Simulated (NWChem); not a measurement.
|  | SMILES | formula | geometry optimised at |
|---|---|---|---|
| A | [SiH2](C(=O)C)Cl | C2H5ClOSi | B3LYP/6-31G* (spherical d) |
| B | F/C=C\[SiH3] | C2H5FSi | PBE0/def2-SVP |
| C | C=[C](Cl)[GeH3] | C2H5ClGe | PBE0/def2-SVP |
| D | C1C=C(O1)C#C | C5H4O | PBE0/def2-SVP |

**Question.** Rank by dipole moment, lowest first, as NWChem gives it at TPSS/STO-3G. Flexible species stand in one conformer each, which need not be the lowest.

**Answer.** B (0.37 D), D (0.72 D), A (1.40 D), C (2.07 D)
